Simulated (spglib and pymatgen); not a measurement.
Space group Cmcm (No. 63); a = 4.3650 Å, b = 26.6324 Å, c = 4.3662 Å, α = 90.00°, β = 90.00°, γ = 90.00°

| atom | site | symmetry | x | y | z |
|---|---|---|---|---|---|
| Sm | 4c | m2m | 0.0000 | 0.1707 | 0.2500 |
| Te | 4c | m2m | 0.0000 | 0.2936 | 0.2500 |
| Te | 4c | m2m | 0.0000 | 0.0745 | 0.7500 |
| Te | 4c | m2m | 0.0000 | 0.5745 | 0.2500 |

In the conventional cell, repeated periodically, the Te atom at (0.0000, 0.5745, 0.2500) of the first cell is removed; no atom relaxes.

**Question.** Which space group has the crystal after this change?

**Answer.** Orthorhombic, point group mm2 (order 4, from 8), Pearson symbol oP15. Geometry alone; nothing is said of energy. Sites in one of the equivalent settings:

Space group Pmm2 (No. 25); a = 4.3650 Å, b = 4.3662 Å, c = 26.6324 Å, α = β = γ = 90.00°

```csv
atom,site,symmetry,x,y,z
Sm,1a,mm2,0.0000,0.0000,0.1707
Sm,1d,mm2,0.5000,0.5000,0.3293
Te,1a,mm2,0.0000,0.0000,0.2936
Te,1d,mm2,0.5000,0.5000,0.2063
Te,1c,mm2,0.5000,0.0000,0.4255
Te,1b,mm2,0.0000,0.5000,0.0745
Te,1c,mm2,0.5000,0.0000,0.0745
Sm,1c,mm2,0.5000,0.0000,0.6707
Sm,1b,mm2,0.0000,0.5000,0.8293
Te,1c,mm2,0.5000,0.0000,0.7936
Te,1b,mm2,0.0000,0.5000,0.7064
Te,1a,mm2,0.0000,0.0000,0.9255
Te,1d,mm2,0.5000,0.5000,0.5745
Te,1d,mm2,0.5000,0.5000,0.9255
Te,1a,mm2,0.0000,0.0000,0.5745
```

The structure is the DFT-relaxed one (GGA, GGA+U or r2SCAN) of Materials Project entry mp-9399. Worked out with spglib and pymatgen to 0.01 Å.
